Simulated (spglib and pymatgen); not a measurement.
Space group C2/m (No. 12); a = 9.3913 Å, b = 3.4249 Å, c = 7.8569 Å, α = γ = 90.00°, β = 119.47°

| atom | site | symmetry | x | y | z |
|---|---|---|---|---|---|
| Nb | 4i | m | 0.1573 | 0.0000 | 0.1967 |
| As | 4i | m | 0.1406 | 0.0000 | 0.5287 |
| As | 4i | m | 0.4051 | 0.0000 | 0.1053 |

Do the factor-group analysis of the Γ-point phonons.

Point group 2/m, 6 atoms in the primitive cell, 18 modes. Γ = 6Ag + 3Bg + 3Au + 6Bu. Acoustic: Au + 2Bu. IR active: 2Au + 4Bu. Raman active: 6Ag + 3Bg. Silent: none. (Labels as in phonopy's character tables, standard setting.)

The structure is the DFT-relaxed one (GGA, GGA+U or r2SCAN) of Materials Project entry mp-7598. Worked out with spglib and pymatgen to 0.01 Å.
